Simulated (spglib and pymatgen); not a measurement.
```
Rb4Sn2Au7
1.0
    3.43266     1.98185     9.71236
   -3.43266     1.98185     9.71236
    0.00000    -3.96370     9.71236
Rb Sn Au
4 2 7
Cartesian
  0.00000   0.00000  19.93509
  0.00000   0.00000   9.20199
  0.00000   0.00000   5.49050
  0.00000   0.00000  23.64658
  0.00000   0.00000  13.11343
  0.00000   0.00000  16.02365
  0.00000  -2.35812  11.97505
  0.00000   2.35812  17.16203
  2.04220   1.17906  11.97505
 -2.04220  -1.17906  17.16203
 -2.04220   1.17906  11.97505
  2.04220  -1.17906  17.16203
  3.43266   1.98185   9.71236
```

Task: Give the reciprocal lattice vectors (with 2π) and the volume of the Brillouin zone.

Result: rows in 1/Å:
```
 0.9152   0.5284   0.2156
-0.9152   0.5284   0.2156
 0.0000  -1.0568   0.2156
```

Zone volume 0.6257 Å⁻³.

Task: Reduce the Γ-centred 4×4×4 Monkhorst–Pack mesh by symmetry and time reversal: how many points are left?

Result: 13 of 64.

The structure is the DFT-relaxed one (GGA, GGA+U or r2SCAN) of Materials Project entry mp-30416. Analysis: spglib and pymatgen, 0.01 Å.
